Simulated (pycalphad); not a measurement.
All values are pycalphad results on the COST 507 light-alloy database (1999) (1 atm), not direct measurements. These are 1990s assessments: newer ones move some temperatures and phases. Phase fractions are per mole of atoms.

### Question
Compare equilibrium and Scheil-Gulliver solidification of Al-0.21Zn-13.12Sn (at.%).

### Answer
Both start at the liquidus, 607 °C. In full equilibrium the last liquid goes at 228 °C (range 379 K), and at 227 °C the alloy holds FCC_A1 + BCT_A5. With no diffusion in the solid (Scheil-Gulliver, steps of 2 K) the liquid lasts to an invariant point at 197 °C (range 410 K), where the last 0.01 of it freezes; the solid then holds FCC_A1 0.87, BCT_A5 0.13, HCP_ZN under 0.01.

| last step ahead of the change, T (°C) | liquid left there | liquid composition there (at.%) | solids forming below it |
|---|---|---|---|
| 607 | 1.00 | 0.21 Zn, 13.1 Sn | FCC_A1 |
| 227 | 0.13 | 0.89 Zn, 97.2 Sn | BCT_A5 + FCC_A1 |
| 197 | 0.01 | 13.4 Zn, 85.4 Sn | BCT_A5 + FCC_A1 + HCP_ZN |
Solids once formed stay as they are in this model, so peritectic reactions do not proceed; the changes are located to one step.

FCC_A1 is fcc; HCP_ZN is hcp (Zn); BCT_A5 is bct (Sn).
